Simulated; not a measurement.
A set of related cells and their Bader charge of Ag.

Cell A: a slab of composition Ti27AgN27, 55 atoms, square cell of 9.00 Å (80.9 Å²), symmetry P4mm within 0.02 Å, 6.8 Å thick under 16 Å of vacuum, in-plane vectors held at the given values, so it may be strained; planes from bottom to top: Ti9N9 × 3 | Ag, its two faces unlike (dipole correction applied); a model cell; partly filled levels (a metallic host or states in the gap) with PBE; spin state with PBE: run without spin, k-point mesh 3×3×1.
```yaml
crystal:
  lattice:
    - [8.99705, 0.00000, 0.00000]
    - [0.00000, 8.99705, 0.00000]
    - [0.00000, 0.00000, 22.40125]
  atoms:
    - { symbol: Ti, position: [0.16622, 0.16622, 0.36229] }
    - { symbol: N, position: [0.99997, 0.99997, 0.35417] }
    - { symbol: Ti, position: [0.00063, 0.00063, 0.45185] }
    - { symbol: N, position: [0.16676, 0.16676, 0.45161] }
    - { symbol: Ti, position: [0.16764, 0.16764, 0.54196] }
    - { symbol: N, position: [0.99966, 0.99966, 0.54896] }
    - { symbol: Ti, position: [0.16622, 0.50045, 0.36229] }
    - { symbol: N, position: [0.00006, 0.33333, 0.35399] }
    - { symbol: Ti, position: [0.00031, 0.33333, 0.45160] }
    - { symbol: N, position: [0.16676, 0.49991, 0.45161] }
    - { symbol: Ti, position: [0.16764, 0.49903, 0.54196] }
    - { symbol: N, position: [0.99955, 0.33333, 0.54835] }
    - { symbol: Ti, position: [0.16657, 0.83333, 0.36292] }
    - { symbol: N, position: [0.99997, 0.66670, 0.35417] }
    - { symbol: Ti, position: [0.00063, 0.66603, 0.45185] }
    - { symbol: N, position: [0.16665, 0.83333, 0.45172] }
    - { symbol: Ti, position: [0.16688, 0.83333, 0.54060] }
    - { symbol: N, position: [0.99966, 0.66701, 0.54896] }
    - { symbol: Ti, position: [0.50045, 0.16622, 0.36229] }
    - { symbol: N, position: [0.33333, 0.00006, 0.35399] }
    - { symbol: Ti, position: [0.33333, 0.00031, 0.45160] }
    - { symbol: N, position: [0.49991, 0.16676, 0.45161] }
    - { symbol: Ti, position: [0.49903, 0.16764, 0.54196] }
    - { symbol: N, position: [0.33333, 0.99955, 0.54835] }
    - { symbol: Ti, position: [0.50045, 0.50045, 0.36229] }
    - { symbol: N, position: [0.33333, 0.33333, 0.35359] }
    - { symbol: Ti, position: [0.33333, 0.33333, 0.45028] }
    - { symbol: N, position: [0.49991, 0.49991, 0.45161] }
    - { symbol: Ti, position: [0.49903, 0.49903, 0.54196] }
    - { symbol: N, position: [0.33333, 0.33333, 0.54323] }
    - { symbol: Ti, position: [0.50009, 0.83333, 0.36292] }
    - { symbol: N, position: [0.33333, 0.66661, 0.35399] }
    - { symbol: Ti, position: [0.33333, 0.66636, 0.45160] }
    - { symbol: N, position: [0.50002, 0.83333, 0.45172] }
    - { symbol: Ti, position: [0.49979, 0.83333, 0.54060] }
    - { symbol: N, position: [0.33333, 0.66712, 0.54835] }
    - { symbol: Ti, position: [0.83333, 0.16657, 0.36292] }
    - { symbol: N, position: [0.66670, 0.99997, 0.35417] }
    - { symbol: Ti, position: [0.66603, 0.00063, 0.45185] }
    - { symbol: N, position: [0.83333, 0.16665, 0.45172] }
    - { symbol: Ti, position: [0.83333, 0.16688, 0.54060] }
    - { symbol: N, position: [0.66701, 0.99966, 0.54896] }
    - { symbol: Ti, position: [0.83333, 0.50009, 0.36292] }
    - { symbol: N, position: [0.66661, 0.33333, 0.35399] }
    - { symbol: Ti, position: [0.66636, 0.33333, 0.45160] }
    - { symbol: N, position: [0.83333, 0.50002, 0.45172] }
    - { symbol: Ti, position: [0.83333, 0.49979, 0.54060] }
    - { symbol: N, position: [0.66712, 0.33333, 0.54835] }
    - { symbol: Ti, position: [0.83333, 0.83333, 0.36308] }
    - { symbol: N, position: [0.66670, 0.66670, 0.35417] }
    - { symbol: Ti, position: [0.66603, 0.66603, 0.45185] }
    - { symbol: N, position: [0.83333, 0.83333, 0.45174] }
    - { symbol: Ti, position: [0.83333, 0.83333, 0.54046] }
    - { symbol: N, position: [0.66701, 0.66701, 0.54896] }
    - { symbol: Ag, position: [0.33333, 0.33333, 0.65704] }
```

Cell B: a slab of composition Ti27AgN27, 55 atoms, square cell of 9.00 Å (80.9 Å²), symmetry Pmm2 within 0.02 Å, 6.8 Å thick under 16 Å of vacuum, in-plane vectors held at the given values, so it may be strained; planes from bottom to top: Ti9N9 × 3 | Ag, its two faces unlike (dipole correction applied); a model cell; partly filled levels (a metallic host or states in the gap) with PBE; spin state with PBE: run without spin, k-point mesh 3×3×1.
```yaml
crystal:
  lattice:
    - [8.99705, 0.00000, 0.00000]
    - [0.00000, 8.99705, 0.00000]
    - [0.00000, 0.00000, 22.46731]
  atoms:
    - { symbol: Ti, position: [0.16656, 0.16642, 0.36150] }
    - { symbol: N, position: [0.00000, 0.99975, 0.35290] }
    - { symbol: Ti, position: [0.00000, 0.00041, 0.45025] }
    - { symbol: N, position: [0.16695, 0.16661, 0.45001] }
    - { symbol: Ti, position: [0.16663, 0.16663, 0.53869] }
    - { symbol: N, position: [0.00000, 0.99941, 0.54713] }
    - { symbol: Ti, position: [0.16656, 0.50025, 0.36150] }
    - { symbol: N, position: [0.00000, 0.33333, 0.35265] }
    - { symbol: Ti, position: [0.00000, 0.33333, 0.44991] }
    - { symbol: N, position: [0.16695, 0.50006, 0.45001] }
    - { symbol: Ti, position: [0.16663, 0.50003, 0.53869] }
    - { symbol: N, position: [0.00000, 0.33333, 0.54702] }
    - { symbol: Ti, position: [0.16653, 0.83333, 0.36190] }
    - { symbol: N, position: [0.00000, 0.66692, 0.35290] }
    - { symbol: Ti, position: [0.00000, 0.66626, 0.45025] }
    - { symbol: N, position: [0.16695, 0.83333, 0.45026] }
    - { symbol: Ti, position: [0.16672, 0.83333, 0.53873] }
    - { symbol: N, position: [0.00000, 0.66726, 0.54713] }
    - { symbol: Ti, position: [0.50000, 0.16675, 0.36125] }
    - { symbol: N, position: [0.33347, 0.00017, 0.35315] }
    - { symbol: Ti, position: [0.33476, 0.00063, 0.45053] }
    - { symbol: N, position: [0.50000, 0.16681, 0.45072] }
    - { symbol: Ti, position: [0.50000, 0.16935, 0.54259] }
    - { symbol: N, position: [0.33267, 0.99998, 0.54733] }
    - { symbol: Ti, position: [0.50000, 0.49992, 0.36125] }
    - { symbol: N, position: [0.33361, 0.33333, 0.35271] }
    - { symbol: Ti, position: [0.33384, 0.33333, 0.44997] }
    - { symbol: N, position: [0.50000, 0.49986, 0.45072] }
    - { symbol: Ti, position: [0.50000, 0.49732, 0.54259] }
    - { symbol: N, position: [0.32997, 0.33333, 0.54404] }
    - { symbol: Ti, position: [0.50000, 0.83333, 0.36206] }
    - { symbol: N, position: [0.33347, 0.66650, 0.35315] }
    - { symbol: Ti, position: [0.33476, 0.66604, 0.45053] }
    - { symbol: N, position: [0.50000, 0.83333, 0.45082] }
    - { symbol: Ti, position: [0.50000, 0.83333, 0.53949] }
    - { symbol: N, position: [0.33267, 0.66669, 0.54733] }
    - { symbol: Ti, position: [0.83344, 0.16642, 0.36150] }
    - { symbol: N, position: [0.66653, 0.00017, 0.35315] }
    - { symbol: Ti, position: [0.66524, 0.00063, 0.45053] }
    - { symbol: N, position: [0.83305, 0.16661, 0.45001] }
    - { symbol: Ti, position: [0.83337, 0.16663, 0.53869] }
    - { symbol: N, position: [0.66733, 0.99998, 0.54733] }
    - { symbol: Ti, position: [0.83344, 0.50025, 0.36150] }
    - { symbol: N, position: [0.66639, 0.33333, 0.35271] }
    - { symbol: Ti, position: [0.66616, 0.33333, 0.44997] }
    - { symbol: N, position: [0.83305, 0.50006, 0.45001] }
    - { symbol: Ti, position: [0.83337, 0.50003, 0.53869] }
    - { symbol: N, position: [0.67003, 0.33333, 0.54404] }
    - { symbol: Ti, position: [0.83347, 0.83333, 0.36190] }
    - { symbol: N, position: [0.66653, 0.66650, 0.35315] }
    - { symbol: Ti, position: [0.66524, 0.66604, 0.45053] }
    - { symbol: N, position: [0.83305, 0.83333, 0.45026] }
    - { symbol: Ti, position: [0.83328, 0.83333, 0.53873] }
    - { symbol: N, position: [0.66733, 0.66669, 0.54733] }
    - { symbol: Ag, position: [0.50000, 0.33333, 0.65701] }
```

Computed with an electronic-structure code (plane waves, PAW), the program's default PAW set, cutoff 420 eV. The structures are at rest with PBE, within the held lattices. Neutral cells; Fermi-Dirac smearing of at most 0.05 eV in the solids, energies taken to zero width. Larger cells are relaxed from a start prepared with the learned potential CHGNet, on a coarser mesh till forces fall under 0.03 eV/Å, which some starts already meet. The structures are the rest points that the relaxations reached, not proven lowest. Values are for these cell sizes. A dispersion term ran beside these levels; it doesn't touch the electrons. Electrons of density maxima off the nuclei are shared among the atoms. Mean over the atoms, with the range where they differ; positive means electrons lost.

Q: What does PBE give for the Bader charge of Ag of each cell (e)?

A: 
| cell | PBE |
|---|---|
| A | -0.32 |
| B | -0.37 |

With PBE the value of A exceeds that of B by 0.05 e.

The program is a first-principles code.
